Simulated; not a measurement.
Habitual settings against a tight run: TiAl₃ (P1, 4 atoms in the cell)

Self-consistent single point.

```
TiAl3
1.0
    3.95567     0.00000     0.00000
    0.00000     3.95567     0.00000
    0.00000     0.00000     3.95567
Ti Al
1 3
Direct
  0.00004   0.98793   0.99700
  0.49989   0.51605   0.00274
  0.00651   0.48761   0.49553
  0.49356   0.00841   0.50473
```

Method of the run: LDA (PW92), default PAW files made with PBE (plane waves).

Base settings: basis.ecutwfc = 420 eV; kpoints.mp_grid.grid = 10 10 10; hamiltonian.xc = lda; hamiltonian.pseudopotentials = {kind: paw} (the program's default PAW files); scf.occupations.method = methfessel_paxton; scf.occupations.width = 0.136 eV.

Tight run (finer mesh or higher cutoff; not a proven limit): basis.ecutwfc: 420 eV → 590 eV; kpoints.mp_grid.grid: 10 10 10 → 14 14 14; scf.convergence.dr2_threshold: default (1e-07 eV) → 1e-09 eV. It gave Fermi level (on the code's own zero) 10.24 eV; pressure -3.39 GPa; largest force (vector length) 0.542 eV/Å.

Quick runs, as changes from the base:
- A: the base itself
- B: basis.ecutwfc: 420 eV → 335 eV; kpoints.mp_grid.grid: 10 10 10 → 6 6 6; hamiltonian.xc: lda → pbesol; scf.occupations.method: methfessel_paxton → fermi_dirac; scf.occupations.width: 0.136 eV → 0.5 eV [PBEsol]
- C: basis.ecutwfc: 420 eV → 210 eV; kpoints.mp_grid.grid: 10 10 10 → 8 8 8; scf.occupations.method: methfessel_paxton → cold; kpoints.mp_grid.shift: default → 0.5 0.5 0.5; scf.convergence.dr2_threshold: default (1e-07 eV) → 0.0001 eV
- D: basis.ecutwfc: 420 eV → 295 eV; kpoints.mp_grid.grid: 10 10 10 → 8 8 8; hamiltonian.xc: lda → pbesol; scf.occupations.method: methfessel_paxton → gaussian; scf.occupations.width: 0.136 eV → 0.272 eV; scf.convergence.dr2_threshold: default (1e-07 eV) → 0.0001 eV [PBEsol]
- E: basis.ecutwfc: 420 eV → 210 eV; kpoints.mp_grid.grid: 10 10 10 → 2 2 2; hamiltonian.xc: lda → pbesol; scf.occupations.method: methfessel_paxton → cold; scf.occupations.width: 0.136 eV → 0.272 eV; kpoints.mp_grid.shift: default → 0.5 0.5 0.5 [PBEsol]
- F: basis.ecutwfc: 420 eV → 250 eV; kpoints.mp_grid.grid: 10 10 10 → 3 3 3

Energies are extrapolated to zero smearing width, which holds to low order in the width alone.

Dashes: energy of B, D, E, another energy zero.

† marks runs with another functional, U, potentials or spin treatment: their distance from the tight run is not a convergence error alone.

The count of work is k-points × plane waves × bands × iterations; it is no time. 

Pressures in the table are the program's without its Pulay estimate, at a fixed set of plane waves; the tight run's value above holds the estimate.

The starting cell comes from a database of computed structures (which also holds hypothetical and non-ambient phases and stackings), without a prior relaxation at this level. Its atoms were displaced at random from the sites of space group no. 221. Spin polarisation is off. In the base run, with a pressure of about -3 GPa the cell is away from its equilibrium volume at this level.

```csv
run,energy less tight (meV/atom),pressure less tight (GPa),largest miss in a force vector (eV/Å),count of work / tight
A,0.4,-0.09,0.002,0.19
B†,–,4.30,0.031,0.035
C,1296.3,-51.04,0.228,0.035
D†,–,-1.70,0.073,0.060
E†,–,-46.26,0.282,0.00063
F,385.8,-18.33,0.038,0.0026
```

Among the runs at the tight run's level, the energy misses run from 0.4 to 1296.3 meV/atom.

Keys are those of the program.
